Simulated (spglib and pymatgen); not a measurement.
## MnFe4SiB2 in I4/mcm

Space group I4/mcm (No. 140); a = b = 5.5305 Å, c = 10.2775 Å, α = β = γ = 90.00°

```tsv
atom	site	symmetry	x	y	z
Mn	4c	4/m..	0.0000	0.0000	0.0000
Fe	16l	..m	0.3313	0.1687	0.1361
Si	4a	422	0.0000	0.0000	0.2500
B	8h	m.2m	0.1192	0.3808	0.0000
```

Question: How many optical modes are there at Γ, of which symmetry, and which show in IR and Raman spectra?

Answer: Point group 4/mmm, 16 atoms in the primitive cell, 48 modes. Γ = 3A1g + 3A2g + 2B1g + 3B2g + 5Eg + 2A1u + 5A2u + 3B1u + B2u + 8Eu. Acoustic: A2u + Eu. IR active: 4A2u + 7Eu. Raman active: 3A1g + 2B1g + 3B2g + 5Eg. Silent: 3A2g + 2A1u + 3B1u + B2u. (Labels as in phonopy's character tables, standard setting.)

The structure is the DFT-relaxed one (GGA, GGA+U or r2SCAN) of Materials Project entry mp-1105397. (spglib and pymatgen; tolerance 0.01 Å.)
